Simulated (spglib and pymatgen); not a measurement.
**La(SiOs)2 in I4/mmm**

Space group I4/mmm (No. 139); a = 4.2328 Å, b = 4.2328 Å, c = 10.0211 Å, α = 90.00°, β = 90.00°, γ = 90.00°

```
atom  site  symmetry       x       y       z
----  ----  --------  ------  ------  ------
La      2a     4/mmm  0.0000  0.0000  0.0000
Si      4e       4mm  0.0000  0.0000  0.3616
Os      4d      -4m2  0.0000  0.5000  0.2500
```

Task: Generate every atomic position in the conventional cell.

Result: 10 atoms, in fractional coordinates:

```
atom       x       y       z
----  ------  ------  ------
La    0.0000  0.0000  0.0000
La    0.5000  0.5000  0.5000
Si    0.0000  0.0000  0.3616
Si    0.0000  0.0000  0.6384
Si    0.5000  0.5000  0.1384
Si    0.5000  0.5000  0.8616
Os    0.0000  0.5000  0.2500
Os    0.0000  0.5000  0.7500
Os    0.5000  0.0000  0.2500
Os    0.5000  0.0000  0.7500
```

The structure is the DFT-relaxed one (GGA, GGA+U or r2SCAN) of Materials Project entry mp-567203. Worked out with spglib and pymatgen to 0.01 Å.
